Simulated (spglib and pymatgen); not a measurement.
**Yb$_{5}$(Ge$_{5}$Ir$_{2}$)$_{2}$ structure problem**

A powder of Yb5(Ge5Ir2)2 is tetragonal.

Simulated powder pattern, Co Kα, λ = 1.79026 Å (kinematic, ideal powder, no thermal factors, no anomalous dispersion; the 18 strongest lines at most, above 1 %, up to 2θ = 90°):

| 2θ (°) | I/Imax (%) |
|---|---|
| 22.41 | 21 |
| 32.76 | 17 |
| 37.47 | 28 |
| 40.06 | 100 |
| 40.89 | 36 |
| 41.02 | 23 |
| 41.71 | 70 |
| 43.31 | 15 |
| 45.74 | 21 |
| 48.26 | 55 |
| 49.41 | 19 |
| 51.51 | 23 |
| 52.20 | 16 |
| 57.40 | 16 |
| 65.41 | 15 |
| 68.68 | 14 |
| 73.26 | 17 |
| 80.73 | 22 |

### Question
What lattice and cell parameters give these lines?

### Answer
Centring P, a = b = 13.028 Å, c = 4.379 Å, α = β = γ = 90.00°. Lines: 22.41° (220), 32.76° (221), 37.47° (321), 40.06° (401), 40.89° (411), 41.02° (510), 41.71° (331), 43.31° (421), 45.74° (440), 48.26° (002), 49.41° (610), 51.51° (620), 52.20° (540), 57.40° (621), 65.41° (721), 68.68° (442), 73.26° (622), 80.73° (841). The structure behind the pattern has space group P4/mbm (No. 127); the lines alone need not fix it.

Coordinates from mp-1199005 of the Materials Project (computed, not measured). (spglib and pymatgen; tolerance 0.01 Å.)
